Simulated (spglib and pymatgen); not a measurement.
```cif
data_Co6Cs12F36Na6
_chemical_formula_sum 'Cs12 Na6 Co6 F36'
_space_group_name_H-M_alt 'R-3m :H'
_space_group_IT_number 166
_space_group_name_Hall '-R 3 2"'
_cell_length_a 6.27798
_cell_length_b 6.27798
_cell_length_c 30.52908
_cell_angle_alpha 90.000
_cell_angle_beta 90.000
_cell_angle_gamma 120.000
loop_
_atom_site_label
_atom_site_type_symbol
_atom_site_symmetry_multiplicity
_atom_site_Wyckoff_symbol
_atom_site_fract_x
_atom_site_fract_y
_atom_site_fract_z
_atom_site_occupancy
Cs1 Cs 6 c 0.00000 0.00000 0.28355 1
Cs2 Cs 6 c 0.00000 0.00000 0.12783 1
Na1 Na 6 c 0.00000 0.00000 0.40442 1
Co1 Co 3 a 0.00000 0.00000 0.00000 1
Co2 Co 3 b 0.00000 0.00000 0.50000 1
F1 F 18 h 0.14329 0.28659 0.03519 1
F2 F 18 h 0.05539 0.52770 0.12981 1
```

**Question.** Compute the powder pattern for neutron radiation (λ = 1.5401 Å).

**Answer.** Simulated powder pattern, neutron, λ = 1.5401 Å (kinematic, ideal powder, no thermal factors, coherent scattering alone; the 30 strongest lines at most, above 1 %, up to 2θ = 90°):

```csv
2θ (°),I/Imax (%),hkl
17.29,30,(0 1 -1 2)
28.40,8.7,(1 1 -2 0)
33.44,20,(2 0 -2 2)
35.00,11,(0 2 -2 4)
35.24,37,(0 0 0 12)
36.13,70,(2 0 -2 5)
39.00,100,(0 2 -2 7)
44.58,19,(0 2 -2 10)
46.58,9.1,(1 2 -3 5)
46.72,21,(2 0 -2 11)
51.14,14,(0 3 -3 3)+(3 0 -3 3)
53.71,11,(2 1 -3 10)
53.83,17,(2 0 -2 14)
57.60,25,(3 0 -3 9)+(0 3 -3 9)
58.76,60,(2 2 -4 0)
61.85,22,(2 0 -2 17)
61.98,14,(1 2 -3 14)
65.41,9.9,(1 3 -4 7)
67.66,32,(0 2 -2 19)
70.41,40,(2 2 -4 12)
70.96,11,(0 4 -4 5)
72.80,21,(4 0 -4 7)
76.55,25,(2 3 -5 2)
76.65,8.2,(4 0 -4 10)
77.45,9.4,(3 2 -5 4)
80.42,13,(2 0 -2 23)
81.60,8.4,(1 4 -5 3)+(4 1 -5 3)
83.76,8.1,(0 4 -4 14)
85.54,17,(3 0 -3 21)+(0 3 -3 21)
86.88,17,(1 4 -5 9)+(4 1 -5 9)
```

The structure is the DFT-relaxed one (GGA, GGA+U or r2SCAN) of Materials Project entry mp-558211. Analysis: spglib and pymatgen, 0.01 Å.
